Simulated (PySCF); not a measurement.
Gas-phase reaction: 6 SiH₂ = i-Si₄H₁₀ + 2 SiH

Computed with PySCF and rigid-rotor harmonic-oscillator thermochemistry at 1 bar. † marks an energy on the PBE0/def2-TZVP geometry and frequencies; other levels use their own. MP2 and CCSD(T) freeze the core. 6-31G* has spherical d functions here. Open shells (unrestricted): SiH (multiplicity 2); the rest are closed-shell singlets. Spin-orbit splitting is ignored; it lowers the true energy and changes the entropy of SiH. B3LYP is the form with VWN-RPA correlation. MP2 isn't extrapolated to the basis-set limit. CCSD(T) isn't extrapolated to the basis-set limit.

| level | ΔH°(298 K), kJ |
|---|---|
| B3LYP/def2-TZVP† | ___ |
| BLYP/def2-TZVP† | ___ |
| CCSD(T)/def2-SVP† | -692 |
| HF/6-31G* | -710 |
| MP2/def2-SVP† | ___ |
| MP2/def2-TZVPP† | -771 |
| PBE/def2-TZVP† | -761 |
| PBE0/def2-TZVP | -792 |
| r2SCAN/def2-TZVP† | -832 |
| LDA/def2-TZVP† | ___ |

What belongs in the gaps?


- B3LYP/def2-TZVP†, ΔH°(298 K), kJ: -685
- BLYP/def2-TZVP†, ΔH°(298 K), kJ: -642
- MP2/def2-SVP†, ΔH°(298 K), kJ: -764
- LDA/def2-TZVP†, ΔH°(298 K), kJ: -839
